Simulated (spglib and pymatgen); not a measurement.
A powder of Rb2TlInCl6 is cubic.

Simulated powder pattern, Cu Kα, λ = 1.54184 Å (kinematic, ideal powder, no thermal factors, no anomalous dispersion; the 18 strongest lines at most, above 1 %, up to 2θ = 90°):

```json
[
 {"2θ (°)": "15.86", "I/Imax (%)": "32"},
 {"2θ (°)": "22.50", "I/Imax (%)": "100"},
 {"2θ (°)": "26.45", "I/Imax (%)": "6.6"},
 {"2θ (°)": "32.03", "I/Imax (%)": "57"},
 {"2θ (°)": "34.99", "I/Imax (%)": "6.5"},
 {"2θ (°)": "35.93", "I/Imax (%)": "15"},
 {"2θ (°)": "39.50", "I/Imax (%)": "46"},
 {"2θ (°)": "45.93", "I/Imax (%)": "39"},
 {"2θ (°)": "48.89", "I/Imax (%)": "7.6"},
 {"2θ (°)": "51.73", "I/Imax (%)": "24"},
 {"2θ (°)": "57.09", "I/Imax (%)": "13"},
 {"2θ (°)": "62.15", "I/Imax (%)": "27"},
 {"2θ (°)": "66.98", "I/Imax (%)": "5.8"},
 {"2θ (°)": "71.64", "I/Imax (%)": "12"},
 {"2θ (°)": "76.18", "I/Imax (%)": "16"},
 {"2θ (°)": "80.63", "I/Imax (%)": "7.0"},
 {"2θ (°)": "85.03", "I/Imax (%)": "12"},
 {"2θ (°)": "89.40", "I/Imax (%)": "16"}
]
```

Q: What lattice and cell parameters give these lines?

A: Centring F, a = b = c = 11.177 Å, α = β = γ = 90.00°. Lines: 15.86° (200), 22.50° (220), 26.45° (311), 32.03° (400), 34.99° (331), 35.93° (420), 39.50° (422), 45.93° (440), 48.89° (442)+(600), 51.73° (620), 57.09° (444), 62.15° (642), 66.98° (800), 71.64° (822)+(660), 76.18° (840), 80.63° (664), 85.03° (844), 89.40° (862)+(10 2 0). The structure behind the pattern has space group Fm-3m (No. 225); the lines alone need not fix it.

The structure is the DFT-relaxed one (GGA, GGA+U or r2SCAN) of Materials Project entry mp-989550. By spglib and pymatgen, symprec 0.01 Å.
